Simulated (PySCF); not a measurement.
Gas-phase reaction: 2 CH3NH2 + C2H2 (acetylene) = N2H2 + C4H10 (isobutane)

Energies from PySCF, thermal terms from the rigid-rotor harmonic-oscillator model, ideal gas at 1 bar. † marks an energy on the PBE0/def2-TZVP geometry and frequencies; other levels use their own. CCSD(T) freezes the core. 6-31G* has spherical d functions here. All species are closed-shell singlets. B3LYP is the form with VWN-RPA correlation. CCSD(T) isn't extrapolated to the basis-set limit.

```csv
level,"ΔH°(298 K), kJ"
B3LYP/6-31G*,[?]
BLYP/def2-TZVP†,[?]
CCSD(T)/def2-SVP†,-163
HF/def2-TZVP†,[?]
M06-2X/def2-TZVP†,-119
PBE0/def2-SVP†,-167
r2SCAN/def2-TZVP†,[?]
ωB97M-V/def2-TZVP†,-133
```

### Question
Some entries are withheld; supply them.

### Answer

- B3LYP/6-31G*, ΔH°(298 K), kJ: -159
- BLYP/def2-TZVP†, ΔH°(298 K), kJ: -99
- HF/def2-TZVP†, ΔH°(298 K), kJ: -97
- r2SCAN/def2-TZVP†, ΔH°(298 K), kJ: -137
